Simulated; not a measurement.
def2 core potentials replace the inner electrons of Sn.

Cartesian coordinates (Å):
SMILES: C[CH](C)[Sn]([N](C)C)([N](C)C)[N](C)C
```xyz
38

C      0.3112     2.7152    -1.3744
C     -0.2318     2.2120    -0.0418
C     -1.7098     2.5367     0.1418
Sn     0.0613     0.0695     0.0928
N     -0.7641    -0.6627     1.8157
C     -0.7182     0.1039     3.0295
C     -0.7618    -2.0856     2.0295
N     -0.8799    -1.0677    -1.3084
C     -0.3586    -1.1466    -2.6450
C     -2.2897    -1.3248    -1.2032
N      2.0189    -0.4078    -0.2613
C      2.3893    -1.7965    -0.3254
C      3.0744     0.4514     0.1974
H      0.1826     3.8085    -1.4618
H      1.3814     2.4937    -1.5045
H     -0.2230     2.2578    -2.2234
H      0.3472     2.6617     0.7829
H     -2.3237     2.0711    -0.6466
H     -2.1015     2.1879     1.1094
H     -1.8811     3.6262     0.0847
H      0.1768    -0.1032     3.6569
H     -0.7249     1.1856     2.8180
H     -1.6029    -0.1035     3.6648
H     -0.7997    -2.6204     1.0674
H      0.1326    -2.4494     2.5814
H     -1.6484    -2.3999     2.6159
H      0.7184    -0.9169    -2.6534
H     -0.4836    -2.1652    -3.0651
H     -0.8572    -0.4485    -3.3536
H     -2.9094    -0.6377    -1.8211
H     -2.6231    -1.2256    -0.1584
H     -2.5355    -2.3545    -1.5335
H      3.2283    -1.9513    -1.0333
H      1.5438    -2.4053    -0.6825
H      2.7146    -2.2138     0.6528
H      2.7470     1.5034     0.2278
H      3.4519     0.1949     1.2120
H      3.9479     0.4075    -0.4840
```
Charge 0, spin multiplicity 1.

Question: Give the dipole moment, LUMO and HOMO at the level the program with CAM-B3LYP-D3(BJ)/def2-SVP // PBE0-D3(BJ)/def2-SVP.

Answer: 
```
Quantity         Result
-------------  --------
dipole moment    1.41 D
LUMO            1.55 eV
HOMO           -6.80 eV
```
